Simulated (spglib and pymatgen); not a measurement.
Space group I-43m (No. 217); a = b = c = 8.7644 Å, α = β = γ = 90.00°

```csv
atom,site,symmetry,x,y,z
Al,8c,.3m,0.3941,0.3941,0.3941
Al,24g,..m,0.1890,0.1890,0.4615
Fe,8c,.3m,0.1677,0.1677,0.1677
Fe,12e,2.mm,0.0000,0.0000,0.3590
```

Q: List the strongest reflections for Fe Kα radiation (λ = 1.93735 Å).

A: Simulated powder pattern, Fe Kα, λ = 1.93735 Å (kinematic, ideal powder, no thermal factors, no anomalous dispersion; the 30 strongest lines at most, above 1 %, up to 2θ = 90°):

```json
[
 {"2θ (°)": "17.98", "d (Å)": "6.197", "I/Imax (%)": "1.7", "hkl": "(110)"},
 {"2θ (°)": "25.54", "d (Å)": "4.382", "I/Imax (%)": "1.3", "hkl": "(200)"},
 {"2θ (°)": "31.41", "d (Å)": "3.578", "I/Imax (%)": "23", "hkl": "(211)"},
 {"2θ (°)": "36.43", "d (Å)": "3.099", "I/Imax (%)": "1.0", "hkl": "(220)"},
 {"2θ (°)": "55.93", "d (Å)": "2.066", "I/Imax (%)": "100", "hkl": "(330)+(411)"},
 {"2θ (°)": "62.45", "d (Å)": "1.869", "I/Imax (%)": "2.7", "hkl": "(332)"},
 {"2θ (°)": "65.57", "d (Å)": "1.789", "I/Imax (%)": "6.4", "hkl": "(422)"},
 {"2θ (°)": "83.08", "d (Å)": "1.461", "I/Imax (%)": "12", "hkl": "(442)+(600)"},
 {"2θ (°)": "85.89", "d (Å)": "1.422", "I/Imax (%)": "2.9", "hkl": "(532)+(611)"}
]
```

Coordinates from mp-1193259 of the Materials Project (computed, not measured). Analysis: spglib and pymatgen, 0.01 Å.
